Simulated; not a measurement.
A run for the program: U-B3LYP/cc-pVTZ on BH3OSe (SMILES OB[SeH]), a point of a bond scan (R = 3.082 Å).

Input for the program:
```yaml
crystal:
  periodic: [false, false, false]
  atoms:
    - {symbol: B, position_ang: [-0.63772716, 0.64428711, -0.86271898]}
    - {symbol: H, position_ang: [-1.32555896, 0.17458049, -1.71068208]}
    - {symbol: O, position_ang: [-0.51682332, 1.98782025, -0.80303448]}
    - {symbol: H, position_ang: [1.29530391, 3.07058076, 1.44193080]}
    - {symbol: Se, position_ang: [0.22537263, -0.64587293, 0.33452175]}
    - {symbol: H, position_ang: [0.93664535, 0.33491859, 1.17629622]}
basis:
  gaussian:
    orbitals: cc-pVTZ
hamiltonian:
  xc: {name: B3LYP}
magnetization: {spin_polarized: true, initial_magnetization: 0}
```

The head of its log:

```
WARN dft: RAYON_NUM_THREADS=1 ignored (pool sized by the plan → 1); use --threads N
Functional definition: B3LYP
integrals: 0.06 GiB planned
970 factors; their error is unknown
mean field: 0.74 GiB planned
mean field evaluation 1: about -68106.3571 eV, gradient 4.8e1 eV
mean field evaluation 2: about -67932.7250 eV, gradient 1.3e2 eV
```

**Question.** Predict the final total energy.

**Answer.** -2503.4562 hartree. Its determinant has ⟨S²⟩ = 1.00, a mixture of spin states.
